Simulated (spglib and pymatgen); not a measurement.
```cif
data_Cu16Se12Si2
_chemical_formula_sum 'Si2 Cu16 Se12'
_space_group_name_H-M_alt 'Pmn21'
_space_group_IT_number 31
_space_group_name_Hall 'P 2ac -2'
_cell_length_a 7.30675
_cell_length_b 7.20177
_cell_length_c 10.21774
_cell_angle_alpha 90.000
_cell_angle_beta 90.000
_cell_angle_gamma 90.000
loop_
_space_group_symop_operation_xyz
  'x, y, z'
  '-x+1/2, -y, z+1/2'
  '-x, y, z'
  'x+1/2, -y, z+1/2'
loop_
_atom_site_label
_atom_site_type_symbol
_atom_site_symmetry_multiplicity
_atom_site_Wyckoff_symbol
_atom_site_fract_x
_atom_site_fract_y
_atom_site_fract_z
_atom_site_occupancy
Si1 Si 2 a 0.00000 0.74820 0.49200 1
Cu1 Cu 4 b 0.30630 0.15850 0.34410 1
Cu2 Cu 2 a 0.00000 0.26790 0.53490 1
Cu3 Cu 2 a 0.00000 0.40630 0.96540 1
Cu4 Cu 4 b 0.31230 0.51790 0.25150 1
Cu5 Cu 4 b 0.28540 0.10560 0.65620 1
Se1 Se 4 b 0.23890 0.24850 0.11250 1
Se2 Se 2 a 0.00000 0.73400 0.01410 1
Se3 Se 2 a 0.00000 0.20060 0.76820 1
Se4 Se 2 a 0.00000 0.49620 0.36100 1
Se5 Se 2 a 0.00000 0.00470 0.36080 1
```

Task: Do the factor-group analysis of the Γ-point phonons.

Result: Point group mm2, 30 atoms in the primitive cell, 90 modes. Γ = 26A1 + 19A2 + 19B1 + 26B2. Acoustic: A1 + B1 + B2. IR active: 25A1 + 18B1 + 25B2. Raman active: 25A1 + 19A2 + 18B1 + 25B2. Silent: none. (Labels as in phonopy's character tables, standard setting.)

Structure: Materials Project mp-10428, relaxed with DFT. Analysis: spglib and pymatgen, 0.01 Å.
